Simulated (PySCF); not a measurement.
Gas-phase reaction: InCl₃.NH₃ ⇌ InH + 3 Cl + N + H₂

Method: PySCF energies plus ideal-gas RRHO corrections (1 bar). † marks an energy on the PBE0/def2-TZVP geometry and frequencies; other levels use their own. MP2 freezes the core. Open shells (unrestricted): Cl (multiplicity 2), N (multiplicity 4); the rest are closed-shell singlets. Spin-orbit splitting is ignored; it lowers the true energy and changes the entropy of Cl. In: scalar-relativistic def2 core potential, no spin-orbit coupling. Adducts (InCl₃.NH₃) have no counterpoise correction, and HF, PBE, BLYP, B3LYP and PBE0 lack dispersion. InCl₃.NH₃, InH: computed as isolated molecules; such fragments, hydroxides, amides, oligomers or adducts are transient or little studied in the gas. MP2 isn't extrapolated to the basis-set limit.

| level | ΔH°(298 K), kJ |
|---|---|
| HF/def2-TZVP† | 1097 |
| M06-2X/def2-TZVP† | … |
| MP2/def2-SVP† | 1539 |
| MP2/def2-TZVPP† | 1610 |
| PBE/def2-SVP | … |
| PBE0/def2-QZVP† | 1587 |
| PBE0/def2-SVP† | 1588 |
| PBE0/def2-TZVP | 1581 |
| LDA/def2-TZVP† | … |
| ωB97M-V/def2-TZVP† | … |
| ωB97X-V/def2-TZVP† | 1604 |

### Question
Fill in the missing entries.

### Answer

- M06-2X/def2-TZVP†, ΔH°(298 K), kJ: 1615
- PBE/def2-SVP, ΔH°(298 K), kJ: 1623
- LDA/def2-TZVP†, ΔH°(298 K), kJ: 1866
- ωB97M-V/def2-TZVP†, ΔH°(298 K), kJ: 1601
